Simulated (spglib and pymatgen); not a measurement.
Space group P2₁/c (No. 14); a = 8.273 Å, b = 7.529 Å, c = 17.638 Å, α = 90.00°, β = 117.88°, γ = 90.00°

| atom | site | symmetry | x | y | z |
|---|---|---|---|---|---|
| Na | 4e | 1 | 0.2356 | 0.3553 | 0.2485 |
| Na | 4e | 1 | 0.2954 | 0.6834 | 0.1240 |
| Sr | 4e | 1 | 0.2059 | 0.0238 | 0.4006 |
| Sr | 4e | 1 | 0.0898 | 0.5239 | 0.4001 |
| Sr | 4e | 1 | 0.4480 | 0.1791 | 0.1291 |
| As | 4e | 1 | 0.4948 | 0.3512 | 0.4627 |
| As | 4e | 1 | 0.0693 | 0.3541 | 0.0372 |
| As | 4e | 1 | 0.1229 | 0.7402 | 0.2510 |
| As | 4e | 1 | 0.6683 | 0.4806 | 0.2503 |

Task: Compute the powder pattern for Cu Kα radiation (λ = 1.54184 Å).

Result: Simulated powder pattern, Cu Kα, λ = 1.54184 Å (kinematic, ideal powder, no thermal factors, no anomalous dispersion; the 30 strongest lines at most, above 1 %, up to 2θ = 90°):

```csv
2θ (°),I/Imax (%),hkl
16.37,15,(012)
16.91,25,(-1 1 2)
19.58,57,(111)
19.60,22,(-1 1 3)
23.43,39,(-1 1 4)
30.04,64,(211)
30.07,50,(-2 1 5)
31.26,74,(122)
31.28,88,(-1 2 4)
31.51,47,(202)
31.56,49,(-2 0 6)
32.67,20,(-2 2 1)
32.94,15,(-1 1 6)
33.74,29,(212)
33.79,26,(-2 1 6)
34.19,14,(220)
34.52,30,(006)
34.64,27,(-3 1 3)
35.12,14,(-3 1 2)
35.14,21,(-3 1 4)
36.63,15,(-2 2 5)
37.45,100,(-1 3 1)+(025)
40.97,19,(-3 2 2)
43.76,20,(116)
46.61,14,(008)
47.43,14,(027)
54.76,18,(331)
54.80,16,(-3 3 7)
62.46,14,(413)
62.57,14,(-4 1 11)
```

Structure: Materials Project mp-1221310, relaxed with DFT. By spglib and pymatgen, symprec 0.01 Å.
